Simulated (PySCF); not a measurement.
Gas-phase reaction: 2 GaH3 + 3 O2 ⇌ 2 Ga(OH)3

Energies from PySCF, thermal terms from the rigid-rotor harmonic-oscillator model, ideal gas at 1 bar. † marks an energy on the PBE0/def2-TZVP geometry and frequencies; other levels use their own. MP2 and CCSD(T) freeze the core. 6-31G* has spherical d functions here. Open shells (unrestricted): O2 (multiplicity 3); the rest are closed-shell singlets. B3LYP is the form with VWN-RPA correlation. Ga: all electrons, no relativistic terms. GaH3, Ga(OH)3: computed as isolated molecules; such fragments, hydroxides, amides, oligomers or adducts are transient or little studied in the gas. MP2 isn't extrapolated to the basis-set limit. CCSD(T) isn't extrapolated to the basis-set limit.

```json
[
 {"level": "B3LYP/6-31G*", "ΔH°(298 K), kJ": "-1440"},
 {"level": "BLYP/def2-TZVP†", "ΔH°(298 K), kJ": "-1525"},
 {"level": "CCSD(T)/def2-SVP†", "ΔH°(298 K), kJ": "-1592"},
 {"level": "M06-2X/def2-TZVP†", "ΔH°(298 K), kJ": "-1781"},
 {"level": "MP2/def2-TZVPP†", "ΔH°(298 K), kJ": "-1842"},
 {"level": "PBE/def2-SVP", "ΔH°(298 K), kJ": "-1492"},
 {"level": "PBE0/def2-QZVP†", "ΔH°(298 K), kJ": "___"},
 {"level": "PBE0/def2-TZVP", "ΔH°(298 K), kJ": "___"},
 {"level": "r2SCAN/def2-TZVP†", "ΔH°(298 K), kJ": "-1603"},
 {"level": "LDA/def2-TZVP†", "ΔH°(298 K), kJ": "___"},
 {"level": "ωB97X-V/def2-TZVP†", "ΔH°(298 K), kJ": "___"}
]
```

### Question
Fill in the missing entries.

### Answer

- PBE0/def2-QZVP†, ΔH°(298 K), kJ: -1637
- PBE0/def2-TZVP, ΔH°(298 K), kJ: -1600
- LDA/def2-TZVP†, ΔH°(298 K), kJ: -1757
- ωB97X-V/def2-TZVP†, ΔH°(298 K), kJ: -1615
